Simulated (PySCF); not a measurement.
Gas-phase reaction: 3 CH3CHO (ethanal) + 2 CH3OH → 5 O + 2 C4H10 (isobutane)

Computed with PySCF and rigid-rotor harmonic-oscillator thermochemistry at 1 bar. Table values come from the NASA 1993 polynomials. † marks an energy on the PBE0/def2-TZVP geometry and frequencies; other levels use their own. Open shells (unrestricted): O (multiplicity 3); the rest are closed-shell singlets. Spin-orbit splitting is ignored; it lowers the true energy and changes the entropy of O.

PBE0/def2-TZVP gives ΔH°(298 K) = 1837.1 kJ.

Task: What does M06-2X/def2-TZVP† give, and where does the table lie?

Result: M06-2X/def2-TZVP†: 1875.8 kJ. Table: 1876.3 kJ.
